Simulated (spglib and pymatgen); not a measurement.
Y$_{2}$ZnS$_{4}$: a form to analyse

Y₂ZnS₄: cubic, a = 11.0323 Å, b = 11.0323 Å, c = 11.0323 Å, α = 90.00°, β = 90.00°, γ = 90.00°.

**Question.** Give the spacings of the planes (-1 2 2) and (223) and the angle between them.

**Answer.** d(-1 2 2) = 3.677 Å, d(223) = 2.676 Å, angle between normals 49.7°; both lie in the zone [2 7 -6].

**Question.** Give the spacings of the planes (0 -1 3) and (233) and the angle between them.

**Answer.** d(0 -1 3) = 3.489 Å, d(233) = 2.352 Å, angle between normals 66.1°; both lie in the zone [-6 3 1].

**Question.** Give the spacings of the planes (-2 3 1) and (121) and the angle between them.

**Answer.** d(-2 3 1) = 2.949 Å, d(121) = 4.504 Å, angle between normals 56.9°; both lie in the zone [1 3 -7].

Structure: Materials Project mp-1001015, relaxed with DFT. By spglib and pymatgen, symprec 0.01 Å.
